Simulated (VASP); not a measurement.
# A VASP study of SrIr2 (r2SCAN): structure first, properties next, part 2 of 2

Aim: relax SrIr2, then compute properties on the relaxed cell. The start is a computed cell from the Materials Project.

VASP 6.6.1; r2SCAN; plane waves and PAW (Sr_sv, Ir).

Still holding for the runs below: The k-mesh is coarse for a metal.

So far. Step 6 (Vibrations at Γ (r2SCAN)): The three acoustic modes lie within 0.1 cm⁻¹ of zero, but 3 optical modes are imaginary, so the cell is a saddle point and not a minimum. By the characters of their eigenvectors the optical modes sort into (cm⁻¹) Raman active: T2g 167; infrared active: T1u 29i, T1u 154; silent: Eu 53, T2u 98, A2u 189. With a centre of inversion no mode is active in both. Step 7 (Volume scan with r2SCAN): The pressure here is 11.63 GPa.

## Step 8: Volume scan with r2SCAN (run 2)

File INCAR:

```
SYSTEM = SrIr2
PREC = Accurate
ENCUT = 400
EDIFF = 1E-06
NELM = 100
ISMEAR = 1
SIGMA = 0.2
LREAL = .FALSE.
ALGO = Normal
METAGGA = R2SCAN
LASPH = .TRUE.
NBANDS = 34
LORBIT = 11
LWAVE = .FALSE.
LCHARG = .FALSE.
KPAR = 4
ISIF = 2
```

File POSCAR:

```
SrIr2
1.0
    0.0000000000      3.8024038200      3.8024038200
    3.8024038200      0.0000000000      3.8024038200
    3.8024038200      3.8024038200      0.0000000000
Sr Ir
2 4
Direct
    0.2500000000      0.2500000000      0.2500000000
    0.0000000000      0.0000000000      0.0000000000
    0.6250000000      0.1250000000      0.6250000000
    0.6250000000      0.6250000000      0.1250000000
    0.1250000000      0.6250000000      0.6250000000
    0.6250000000      0.6250000000      0.6250000000
```

File KPOINTS:

```
Automatic mesh
0
Gamma
6 6 6
0 0 0
```

Potentials, in the order of the species: Sr_sv and Ir (PBE family, release 64).

Started as:

```sh
> mpirun -np 4 vasp_std
```

Run time: 45 s. Hardware: 4 MPI ranks of Intel Xeon Platinum 8259CL at 2.50GHz (Skylake/Cascade Lake), shared host; peak memory 0.93 GiB; 2.9 min of CPU time.

This step gave:

```yaml
free_energy_toten: -241.6152 eV
energy_at_zero_smearing: -241.6127 eV
fermi_energy: 6.353 eV
pressure: 7.300 GPa
```

The pressure falls from 11.63 to 7.30 GPa.

The run ends at a pressure of 7.30 GPa.

## Step 9: Volume scan with r2SCAN (run 3)

INCAR is that of step 8.

POSCAR, as its differences from that of step 8:

```diff
@@ -2,5 +2,5 @@
 1.0
-    0.0000000000      3.8024038200      3.8024038200
-    3.8024038200      0.0000000000      3.8024038200
-    3.8024038200      3.8024038200      0.0000000000
+    0.0000000000      3.8286281233      3.8286281233
+    3.8286281233      0.0000000000      3.8286281233
+    3.8286281233      3.8286281233      0.0000000000
 Sr Ir
```

KPOINTS is that of step 8.

Started as:

```sh
> mpirun -np 4 vasp_std
```

Wall time 46 s (4 MPI ranks); peak memory 0.93 GiB; 3 min of CPU time.

The pressure falls from 7.30 to 3.45 GPa.

The run ends at a pressure of 3.45 GPa.

## Step 10: Volume scan with r2SCAN (run 4)

INCAR is that of step 9.

POSCAR, as its differences from that of step 9:

```diff
@@ -2,5 +2,5 @@
 1.0
-    0.0000000000      3.8286281233      3.8286281233
-    3.8286281233      0.0000000000      3.8286281233
-    3.8286281233      3.8286281233      0.0000000000
+    0.0000000000      3.8544980170      3.8544980170
+    3.8544980170      0.0000000000      3.8544980170
+    3.8544980170      3.8544980170      0.0000000000
 Sr Ir
```

KPOINTS is that of step 9.

Started as:

```sh
> mpirun -np 4 vasp_std
```

Wall time 46 s (4 MPI ranks); peak memory 0.94 GiB; 3 min of CPU time.

The pressure falls from 3.45 to 0.01 GPa.

The run ends at a pressure of 0.01 GPa.

## Step 11: Volume scan with r2SCAN (run 5)

INCAR is that of step 10.

POSCAR, as its differences from that of step 10:

```diff
@@ -2,5 +2,5 @@
 1.0
-    0.0000000000      3.8544980170      3.8544980170
-    3.8544980170      0.0000000000      3.8544980170
-    3.8544980170      3.8544980170      0.0000000000
+    0.0000000000      3.8800252379      3.8800252379
+    3.8800252379      0.0000000000      3.8800252379
+    3.8800252379      3.8800252379      0.0000000000
 Sr Ir
```

KPOINTS is that of step 10.

Started as:

```sh
> mpirun -np 4 vasp_std
```

Wall time 46 s (4 MPI ranks); peak memory 0.92 GiB; 3 min of CPU time.

The pressure falls from 0.01 to -3.04 GPa.

The run ends at a pressure of -3.04 GPa.

## Step 12: Volume scan with r2SCAN (run 6)

INCAR is that of step 11.

POSCAR, as its differences from that of step 11:

```diff
@@ -2,5 +2,5 @@
 1.0
-    0.0000000000      3.8800252379      3.8800252379
-    3.8800252379      0.0000000000      3.8800252379
-    3.8800252379      3.8800252379      0.0000000000
+    0.0000000000      3.9052209129      3.9052209129
+    3.9052209129      0.0000000000      3.9052209129
+    3.9052209129      3.9052209129      0.0000000000
 Sr Ir
```

KPOINTS is that of step 11.

Started as:

```sh
> mpirun -np 4 vasp_std
```

Wall time 50 s (4 MPI ranks); peak memory 0.93 GiB; 3.3 min of CPU time.

The pressure falls from -3.04 to -5.75 GPa.

The run ends at a pressure of -5.75 GPa.

## Step 13: Volume scan with r2SCAN (run 7)

A prediction first. A least-squares parabola for the 6 pressures of evenly scaled cells so far, P = 0.00 -162.4 t +408 t² GPa with t = ln(V/V₁) and V₁ the volume at scale 1, gives -8.08 GPa at t = +0.0583.

INCAR is that of step 12.

POSCAR, as its differences from that of step 12:

```diff
@@ -2,5 +2,5 @@
 1.0
-    0.0000000000      3.9052209129      3.9052209129
-    3.9052209129      0.0000000000      3.9052209129
-    3.9052209129      3.9052209129      0.0000000000
+    0.0000000000      3.9300956021      3.9300956021
+    3.9300956021      0.0000000000      3.9300956021
+    3.9300956021      3.9300956021      0.0000000000
 Sr Ir
```

KPOINTS is that of step 12.

Started as:

```sh
> mpirun -np 4 vasp_std
```

Wall time 49 s (4 MPI ranks); peak memory 0.93 GiB.

The pressure falls from -5.75 to -8.17 GPa. The parabola predicted -8.08 GPa, +0.09 GPa off.

## Step 14: The series together

Times are for 4 MPI ranks of Intel Xeon Platinum 8259CL at 2.50GHz (Skylake/Cascade Lake), shared host. The runs compared:

```
no.  volume scale  energy above the lowest point (meV/atom)  pressure (GPa)  time  memory (GiB)
  1          0.94                                     39.38           11.63  45 s          0.92
  2          0.96                                     16.88           7.300  45 s          0.93
  3          0.98                                      4.11           3.446  46 s          0.93
  4             1                                         0        0.008479  46 s          0.94
  5          1.02                                      3.61          -3.037  46 s          0.92
  6          1.04                                     14.06          -5.751  50 s          0.93
  7          1.06                                     30.62          -8.169  49 s          0.93
```

## Step 15: Fit for r2SCAN

This step: Birch-Murnaghan fit, r2SCAN; plane waves and PAW (VASP 6.6.1).

This step runs nothing: it gathers the runs above.

This step gave:

| Property | Result |
| --- | --- |
| pressure derivative of the bulk modulus | 4.839 |
| r.m.s. error of the fit | 2.93e-6 eV/atom |
| minimum inside the sampled range | yes |
| bulk modulus | 161.3 GPa |
| equilibrium volume of the fit | 19.09 Å³/atom |

Table of energy above the fitted minimum by volume:

```
volume (Å³/atom)  energy above the fitted minimum (eV/atom)
          17.944                                     0.0394
          18.325                                     0.0169
          18.707                                    0.00410
          19.089                                    -4.2e-6
          19.471                                    0.00360
          19.852                                     0.0141
          20.234                                     0.0306
```

The fit over cells of fixed shape and fractional positions puts the volume +0.03 % from the relaxed one.

## Step 16: Band structure (r2SCAN) with a changed input

This step: r2SCAN; plane waves and PAW (Sr_sv, Ir) (VASP 6.6.1).

The mesh alone shows little of the dispersion and can miss band extrema, so KPOINTS_OPT adds a path through the symmetry points after the self-consistent cycle. Some settings are moved from the usual, to see what they do.

File INCAR:

```
SYSTEM = SrIr2
PREC = Single
ENCUT = 400
EDIFF = 1E-06
NELM = 100
ISMEAR = 1
SIGMA = 0.2
LREAL = .FALSE.
ALGO = Fast
METAGGA = R2SCAN
LASPH = .TRUE.
NBANDS = 44
LORBIT = 11
LWAVE = .FALSE.
LCHARG = .FALSE.
KPAR = 4
ISYM = 0
```

POSCAR, as its differences from that of step 13:

```diff
@@ -2,5 +2,5 @@
 1.0
-    0.0000000000      3.9300956021      3.9300956021
-    3.9300956021      0.0000000000      3.9300956021
-    3.9300956021      3.9300956021      0.0000000000
+    0.0000000000      3.8544980170      3.8544980170
+    3.8544980170      0.0000000000      3.8544980170
+    3.8544980170      3.8544980170      0.0000000000
 Sr Ir
```

KPOINTS is that of step 13.

File KPOINTS_OPT:

```
Line mode
16
Line-mode
Reciprocal
  0.00000000   0.00000000   0.00000000 GAMMA
  0.50000000   0.00000000   0.50000000 X

  0.50000000   0.00000000   0.50000000 X
  0.50000000   0.25000000   0.75000000 W

  0.50000000   0.25000000   0.75000000 W
  0.37500000   0.37500000   0.75000000 K

  0.37500000   0.37500000   0.75000000 K
  0.00000000   0.00000000   0.00000000 GAMMA

  0.00000000   0.00000000   0.00000000 GAMMA
  0.50000000   0.50000000   0.50000000 L

  0.50000000   0.50000000   0.50000000 L
  0.62500000   0.25000000   0.62500000 U

  0.62500000   0.25000000   0.62500000 U
  0.50000000   0.25000000   0.75000000 W

  0.50000000   0.25000000   0.75000000 W
  0.50000000   0.50000000   0.50000000 L

  0.50000000   0.50000000   0.50000000 L
  0.37500000   0.37500000   0.75000000 K

  0.62500000   0.25000000   0.62500000 U
  0.50000000   0.00000000   0.50000000 X
```

Started as:

```sh
> mpirun -np 4 vasp_std
```

Run time: 17 min. Hardware: 4 MPI ranks; peak memory 2.2 GiB.

The run converged, and its energy and pressure stay near those of the sound run.

Against the sound run on this cell (bands along the symmetry lines (r2SCAN)) the energy at zero smearing moves by -0.1 meV an atom and the pressure by +0.00 GPa.

Settings moved from the usual: ALGO = Fast, PREC = Single and ISYM = 0.

ISYM = 0 switches symmetry off, which costs time and should not change a single point. PREC = Single changes the FFT grids. ALGO acts on the way to self-consistency or on speed; a fully converged result doesn't depend on them, though slow mixing can meet EDIFF with the stress still off.

## Step 17: Outcome

```json
{
 "relaxed volume": "19.09 Å³/atom",
 "relaxed conventional cell a, b, c": "7.709, 7.709, 7.709 Å",
 "space group after relaxing, within 0.02 Å": "Fd-3m (No. 227)",
 "band gap": "none, a metal",
 "DOS at the Fermi level": "10.7 states/eV/cell",
 "highest zone-centre mode": "189 cm⁻¹",
 "imaginary zone-centre modes": "3, down to 29i cm⁻¹",
 "bulk modulus from the fit": "161 GPa",
 "volume from the fit": "19.1 Å³/atom"
}
```

**Reading.** With r2SCAN, SrIr2 relaxes to 19.09 Å³/atom in space group Fd-3m (held by the symmetry of the run), comes out as a metal and has a bulk modulus of 161 GPa. Bands along the symmetry lines (r2SCAN): Of the bands kept, 4 cross the Fermi level on this path. Vibrations at Γ (r2SCAN): The highest mode in this list at Γ, 188.5 cm⁻¹, is mostly motion of Ir (100 % of the kinetic energy). 3 modes are imaginary, down to 28.8i cm⁻¹: the energy falls along them. Spin-orbit coupling is left out, and with elements this heavy it would split and shift bands near the Fermi level. The k-sampling is coarse for a metal, so the Fermi level, pressures and the shape of the cell carry errors. In a metal, imaginary modes from one mesh and one smearing may be numerical noise or a true instability. No search among competing phases was made, and a listed structure need not be the one stable at ambient conditions. All values are for a static lattice at zero temperature.

[Lines on the potential files, build, host, timing and source positions are cut from VASP's logs without a mark.]

[Logs are printed without paths, hosts, clocks, repeated set-up lines and the standing remarks that a program may print on its own settings, such as how far it seeks lower states.]

[Hosts, paths, dates, database ids (printed as entryN), source tags and the programs' standing remarks are cut or masked in the printed files.]

[A measured line is paired with the nearest computed mode of its activity, which favours agreement.]

[In band tables of VASP the shares of atoms and orbitals are scaled to a sum of 1 inside the atoms' spheres.]
